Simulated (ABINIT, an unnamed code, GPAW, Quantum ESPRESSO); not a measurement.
CaH2 (P1, 6 atoms in the cell) computed with different codes at matched settings

Self-consistent single point.

```
CaH2
1.0
    1.88982    -3.32855     0.00000
    1.88982     3.32855     0.00000
    0.00000     0.00000     5.34597
Ca H
2 4
Direct
  0.15217   0.82757   0.75064
  0.84069   0.17797   0.25862
  0.82382   0.16392   0.75223
  0.18655   0.82519   0.25397
  0.50249   0.50060   0.49170
  0.49429   0.50475   0.99283
```

All programs got the same cell, k-point mesh and kind of occupations (some realise fixed ones as a very narrow smearing) (in the unnamed code's words: kpoints.mp_grid.grid = 5 5 3; scf.occupations.method = fixed); potentials, basis and cutoffs are each program's usual ones.

```
code                                                                                        model  pressure (GPa)  largest force (eV/Å)  gap on the mesh (eV)  cutoff
----------------  -------------------------------------------------------------------------------  --------------  --------------------  --------------------  ------
Quantum ESPRESSO                              LDA (PZ), GBRV 1.5 ultrasoft (LDA) pseudopotentials           -4.02                 0.425                 0.735   40 Ry
unnamed                                                       LDA (PW92), PAW files made with PBE           -4.10                 0.424                 0.733  420 eV
ABINIT            LDA (PW92), norm-conserving pseudopotentials (PseudoDojo nc-sr-04 LDA standard)           -4.07                 0.424                 0.735   37 Ha
GPAW                                LDA (Perdew-Wang 92), GPAW PAW datasets LDA (gpaw-data 1.0.1)           -3.59                 0.430                 0.753  850 eV
```

Size of the force on each atom (eV/Å): Sizes of forces hide their directions.

```tsv
code	Ca1	Ca2	H3	H4	H5	H6
Quantum ESPRESSO	0.167	0.400	0.090	0.425	0.115	0.118
unnamed code	0.166	0.398	0.090	0.424	0.115	0.118
ABINIT	0.166	0.398	0.091	0.424	0.115	0.118
GPAW	0.169	0.405	0.090	0.430	0.115	0.119
```

Gaps are read on the mesh. Another mesh or the band path gives a smaller gap, so these values are not converged in the mesh.

The spread over the programs that give each value: pressure within 0.51 GPa; largest force within 0.006 eV/Å; gap on the mesh within 0.020 eV.

The starting cell comes from a database of computed structures (which also holds hypothetical and non-ambient phases and stackings), without a prior relaxation at this level. Its atoms were displaced at random from the sites of space group no. 63. On the unnamed code's run: In the base run, with a pressure of about -4 GPa the cell is away from its equilibrium volume at this level. Another mesh or the band path of this cell gives a smaller gap, so this value is not converged in the mesh.

**Question.** Why do the programs differ, and what cannot be compared?

**Answer.** Differences of this kind can come from the potentials, where these differ, and from what each basis and cutoff leave unconverged. The zero of total energies and Fermi levels follows the potentials and each program's conventions, so they are not compared here. The unnamed code's pressure is given at a fixed set of plane waves, as the other plane-wave codes print theirs; with its correction for the finite basis it is -4.03 GPa. The same LDA comes in different parametrisations, which differ slightly.

Left out of this page: CP2K (failed or unconverged).

The unnamed code is a quantum-chemistry and plane-wave program.

Keys are those of the unnamed code.
